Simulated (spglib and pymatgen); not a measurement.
# Sr₄SeS₃: a form to analyse

Space group C2/m (No. 12); a = 14.318 Å, b = 4.317 Å, c = 7.482 Å, α = γ = 90.00°, β = 100.04°

```csv
atom,site,symmetry,x,y,z
Sr,4i,m,0.3743,0.0000,0.1196
Sr,4i,m,0.1284,0.0000,0.3709
Se,2d,2/m,0.0000,0.5000,0.5000
S,4i,m,0.2490,0.0000,0.7508
S,2a,2/m,0.0000,0.0000,0.0000
```

**Question.** List the spots of the zero-order Laue zone for the beam along [100].

**Answer.** one of each Friedel pair, out to 0.71 1/Å (kinematic intensities, thin crystal, no double diffraction; above 0.5 % of the strongest):

```
hkl     g (1/Å)  d (Å)  I (%)
------  -------  -----  -----
020       0.463  2.159    100
004       0.543  1.842    2.8
005       0.679  1.473    0.5
024       0.714  1.401    2.0
0 2 -4    0.714  1.401    2.0
```

Structure: Materials Project mp-1218371, relaxed with DFT. Worked out with spglib and pymatgen to 0.01 Å.
